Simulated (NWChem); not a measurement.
Molecule: C₃H₃NOSi; SMILES [SiH2]1OC=C1C#N

```xyz
9

N      0.1346    -3.0065     0.0000
C      0.0157    -1.8503     0.0000
C     -0.0875    -0.4492     0.0000
C     -1.1781     0.3694     0.0000
O     -0.8078     1.6679     0.0000
Si     0.8658     1.1424     0.0000
H     -2.2512     0.1412     0.0000
H      1.5747     1.5740    -1.2303
H      1.5747     1.5740     1.2303
```
Atoms are numbered in this order, from 1.

Results from NWChem. The geometry was optimised at PBE0/def2-SVP.

For level B3LYP/def2-TZVP:

* **highest occupied level (eV)**: -7.28
* **orbital gap (eV)**: 5.56

Q: What are these values for level LDA (Slater exchange, VWN5)/def2-TZVP?

A: The highest occupied level (eV) is -6.58 and the orbital gap (eV) comes out as 3.91.
